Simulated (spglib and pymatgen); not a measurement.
# EuTa2O6: a form to analyse

```
EuTa2O6
1.0
    3.93671     0.00000     0.00000
    0.00000     3.93671     0.00000
    0.00000     0.00000     7.96588
Eu Ta O
1 2 6
Direct
  0.00000   0.00000   0.00000
  0.50000   0.50000   0.26001
  0.50000   0.50000   0.73999
  0.50000   0.50000   0.50000
  0.50000   0.50000   0.00000
  0.00000   0.50000   0.76974
  0.00000   0.50000   0.23026
  0.50000   0.00000   0.76974
  0.50000   0.00000   0.23026
```

Task: Compute the reciprocal basis b1, b2, b3 (a_i·b_j = 2π δ_ij).

Result: rows in 1/Å:
```
1.5960  0.0000  0.0000
0.0000  1.5960  0.0000
0.0000  0.0000  0.7888
```

Zone volume 2.009 Å⁻³.

Task: Reduce the Γ-centred 8×8×4 Monkhorst–Pack mesh by symmetry and time reversal: how many points are left?

Result: 45 of 256.

Structure: Materials Project mp-20092, relaxed with DFT. Analysis: spglib and pymatgen, 0.01 Å.
